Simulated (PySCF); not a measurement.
Gas-phase reaction: 4 SiF3 = Si + 3 SiF4

Energies from PySCF, thermal terms from the rigid-rotor harmonic-oscillator model, ideal gas at 1 bar. 'Table' is the NASA 1993 thermochemical table (part measured, part estimated). After a fit of one offset per element over all species, the range-separated, M06-2X, PBE0/def2-QZVP and CCSD(T)/def2-TZVPP enthalpies, where run, lie to one side of the table for SiF3 (+99 kJ/mol): a fault of the table's entry, another state or a shared error of the levels is possible; this was not checked at source. † marks an energy on the PBE0/def2-TZVP geometry and frequencies. CCSD(T) freezes the core. Open shells (unrestricted): SiF3 (multiplicity 2), Si (multiplicity 3, electronic degeneracy 9); the rest are closed-shell singlets. Spin-orbit splitting is ignored; it lowers the true energy and changes the entropy of Si. B3LYP is the form with VWN-RPA correlation. For this reaction the table lies outside the span of B3LYP, CCSD(T), M06-2X, MP2, PBE0, r2SCAN, ωB97M-V, ωB97X-V in their largest bases here; which side is off was not settled. CCSD(T) isn't extrapolated to the basis-set limit; its ΔH°(298 K) is -423.2 kJ in def2-SVP and -409.1 kJ in def2-TZVPP. The harmonic model lacks anharmonicity and excited electronic states, which grow with temperature; levels with a mode under 35 cm⁻¹ are left out. The table's entry may be an old estimate for SiF3 (not checked at source).

log10 K (1 bar standard state):

```tsv
T (K)	table	B3LYP/def2-TZVP†	CCSD(T)/def2-TZVPP†	HF/def2-TZVP†
500	-0.3	29.6	36.9	30.4
600	-1.2	23.7	29.8	24.4
1200	-3.4	9.1	12.2	9.5
1800	-4.0	4.4	6.4	4.6
2500	-4.3	1.8	3.2	1.9
```
Ten kJ in ΔG° is worth 1.04 decades in K at 500 K and 0.21 at 2500 K.
